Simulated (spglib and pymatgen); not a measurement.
# Mg₃MnNi₂ structure problem

```
CELL_PARAMETERS angstrom
      0.00000     5.72403     5.72403
      5.72403     0.00000     5.72403
      5.72403     5.72403     0.00000
ATOMIC_POSITIONS crystal
  Mg 0.44907 0.05093 0.05093
  Mg 0.80093 0.19907 0.19907
  Mg 0.05093 0.44907 0.05093
  Mg 0.19907 0.80093 0.19907
  Mg 0.05093 0.05093 0.44907
  Mg 0.19907 0.19907 0.80093
  Mg 0.05093 0.44907 0.44907
  Mg 0.19907 0.80093 0.80093
  Mg 0.44907 0.05093 0.44907
  Mg 0.80093 0.19907 0.80093
  Mg 0.44907 0.44907 0.05093
  Mg 0.80093 0.80093 0.19907
  Mn 0.62500 0.62500 0.62500
  Mn 0.12500 0.62500 0.62500
  Mn 0.62500 0.12500 0.62500
  Mn 0.62500 0.62500 0.12500
  Ni 0.82994 0.82994 0.82994
  Ni 0.42006 0.42006 0.42006
  Ni 0.51019 0.82994 0.82994
  Ni 0.73981 0.42006 0.42006
  Ni 0.82994 0.51019 0.82994
  Ni 0.42006 0.73981 0.42006
  Ni 0.82994 0.82994 0.51019
  Ni 0.42006 0.42006 0.73981
```

### Question
Compute the reciprocal basis b1, b2, b3 (a_i·b_j = 2π δ_ij).

### Answer
rows in 1/Å:
```
-0.5488   0.5488   0.5488
 0.5488  -0.5488   0.5488
 0.5488   0.5488  -0.5488
```

Zone volume 0.6613 Å⁻³.

### Question
How many irreducible k-points remain of a Γ-centred 7×7×7 mesh, with time reversal?

### Answer
20 of 343.

### Question
Give a standard band path and its points in this reciprocal basis.

### Answer
Several could match; the one computed here: the path of Hinuma et al. (seekpath, lattice type cF2): Γ–X, X–U, K–Γ, Γ–L, L–W, W–X.

```tsv
point	k1	k2	k3
Γ	0.0000	0.0000	0.0000
X	0.5000	0.0000	0.5000
U	0.6250	0.2500	0.6250
K	0.3750	0.3750	0.7500
L	0.5000	0.5000	0.5000
W	0.5000	0.2500	0.7500
```

The structure is the DFT-relaxed one (GGA, GGA+U or r2SCAN) of Materials Project entry mp-1191089. Analysis: spglib and pymatgen, 0.01 Å.
